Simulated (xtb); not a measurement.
Sn(H)3(NMe2) (C2H9NSn), SMILES C[N](C)[SnH3]. All values are semi-empirical tight-binding results from xtb (GFN2-xTB unless named), good for trends rather than for accurate numbers. Geometry optimised at GFN2-xTB. The structure was generated by enumeration; whether it is a known compound was not checked.

For metal compounds this method's bond lengths and energies can be far off.

Computed properties:
| Property | Result |
|---|---|
| orbital gap | 4.62 eV |
| zero-point energy | 61.5 kcal/mol |
| G − E(el) at 298.15 K (modified RRHO) | 41.8 kcal/mol |
